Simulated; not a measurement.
Surface: Si(100) surface of dimers buckled in the p(2x2) pattern, one row of 4 dimers, 5 layers, bottom layer H-capped and fixed; cell 7.7 x 15.3 Å; about 6 Å thick over the host's atoms, 24 atoms held; the lower dihydride is canted and the layers over it are shifted sideways by a few tenths of an Å, alike in all states. Computed with PBE-D3(BJ) (plane waves to 420 eV, PAW). k mesh 2 x 1 x 1. Some slab states were started with spin and the others were run without it. Results hold for this slab, coverage and mesh. Barriers come from a climbing-image nudged elastic band between relaxed ends, or a saddle search from its top (force threshold 0.05 eV/Å), without zero-point or thermal terms. The program's default check of the saddle order raised no doubt, which doesn't prove first order. The ends were relaxed from one prepared geometry each.

Structure at the top of the path for: the adsorbed fragment of GeH4 loses a further H to the nearest free site, starting from the product of an earlier step (GeH4 dissociates at its Ge-H bond, H on Si and Ge on Si (intradimer)).

```yaml
crystal:
  lattice:
    - [7.66716, 0.00000, 0.00000]
    - [0.00000, 15.33432, 0.00000]
    - [0.00000, 0.00000, 24.00000]
  atoms:
    - { symbol: Si, position: [0.20035, 0.04202, 0.33026] }
    - { symbol: Si, position: [0.22071, 0.29678, 0.31445] }
    - { symbol: Si, position: [0.49094, 0.04166, 0.29988] }
    - { symbol: Si, position: [0.52927, 0.29457, 0.31743] }
    - { symbol: Si, position: [0.13833, 0.16305, 0.27128] }
    - { symbol: Si, position: [0.14601, 0.41736, 0.25933] }
    - { symbol: Si, position: [0.61259, 0.17137, 0.26723] }
    - { symbol: Si, position: [0.61599, 0.41663, 0.26563] }
    - { symbol: Si, position: [0.36799, 0.16089, 0.20585] }
    - { symbol: Si, position: [0.38520, 0.40957, 0.20130] }
    - { symbol: Si, position: [0.87784, 0.16589, 0.21598] }
    - { symbol: Si, position: [0.87622, 0.41560, 0.21255] }
    - { symbol: Si, position: [0.37342, 0.03565, 0.14938] }
    - { symbol: Si, position: [0.37655, 0.28302, 0.14842] }
    - { symbol: Si, position: [0.87450, 0.04143, 0.15663] }
    - { symbol: Si, position: [0.87543, 0.28987, 0.15586] }
    - { symbol: Si, position: [0.12500, 0.06250, 0.09899] }
    - { symbol: Si, position: [0.12500, 0.31250, 0.09899] }
    - { symbol: Si, position: [0.62500, 0.06250, 0.09899] }
    - { symbol: Si, position: [0.62500, 0.31250, 0.09899] }
    - { symbol: H, position: [0.12150, 0.15929, 0.09027] }
    - { symbol: H, position: [0.10665, 0.02472, 0.04185] }
    - { symbol: H, position: [0.12528, 0.40930, 0.09053] }
    - { symbol: H, position: [0.11065, 0.27496, 0.04167] }
    - { symbol: H, position: [0.62463, 0.15930, 0.09050] }
    - { symbol: H, position: [0.63928, 0.02491, 0.04168] }
    - { symbol: H, position: [0.62846, 0.40930, 0.09029] }
    - { symbol: H, position: [0.64326, 0.27472, 0.04184] }
    - { symbol: Si, position: [0.22532, 0.53570, 0.31636] }
    - { symbol: Si, position: [0.25540, 0.79338, 0.29931] }
    - { symbol: Si, position: [0.53743, 0.54170, 0.31643] }
    - { symbol: Si, position: [0.54634, 0.79130, 0.32712] }
    - { symbol: Si, position: [0.13257, 0.66280, 0.26757] }
    - { symbol: Si, position: [0.13769, 0.92515, 0.26801] }
    - { symbol: Si, position: [0.60677, 0.67065, 0.26785] }
    - { symbol: Si, position: [0.61078, 0.91041, 0.26719] }
    - { symbol: Si, position: [0.37435, 0.65815, 0.20482] }
    - { symbol: Si, position: [0.37379, 0.91020, 0.20389] }
    - { symbol: Si, position: [0.86967, 0.66550, 0.21488] }
    - { symbol: Si, position: [0.87533, 0.91603, 0.21512] }
    - { symbol: Si, position: [0.37530, 0.53424, 0.14809] }
    - { symbol: Si, position: [0.37490, 0.78340, 0.14957] }
    - { symbol: Si, position: [0.87388, 0.54135, 0.15561] }
    - { symbol: Si, position: [0.87591, 0.79114, 0.15648] }
    - { symbol: Si, position: [0.12500, 0.56250, 0.09899] }
    - { symbol: Si, position: [0.12500, 0.81250, 0.09899] }
    - { symbol: Si, position: [0.62500, 0.56250, 0.09899] }
    - { symbol: Si, position: [0.62500, 0.81250, 0.09899] }
    - { symbol: H, position: [0.12150, 0.65929, 0.09027] }
    - { symbol: H, position: [0.10665, 0.52472, 0.04185] }
    - { symbol: H, position: [0.12528, 0.90930, 0.09053] }
    - { symbol: H, position: [0.11065, 0.77496, 0.04167] }
    - { symbol: H, position: [0.62463, 0.65930, 0.09050] }
    - { symbol: H, position: [0.63928, 0.52491, 0.04168] }
    - { symbol: H, position: [0.62846, 0.90930, 0.09029] }
    - { symbol: H, position: [0.64326, 0.77473, 0.04184] }
    - { symbol: Ge, position: [0.11237, 0.46839, 0.39805] }
    - { symbol: H, position: [0.60349, 0.53844, 0.37535] }
    - { symbol: H, position: [0.91062, 0.46402, 0.40108] }
    - { symbol: H, position: [0.18805, 0.48603, 0.45691] }
    - { symbol: H, position: [0.15539, 0.33956, 0.37298] }
```

```yaml
forward_barrier: 0.77 eV
backward_barrier: 0.32 eV
path_length: 6.94 Å
band_iterations: 10
movable_images: 5
Barrier without the D3 term at these geometries: 0.80 eV
Highest plain CHGNet energy over the start along the first path, which was laid between the DFT ends: 0.01 eV
cost_of_this_run: about 2.2 core-hours (a rough figure)
```

The cell's magnetic moment is zero (run without spin) at the start and zero in sum, from opposite local spins at the end. A moment set at the start of a run did not persist.
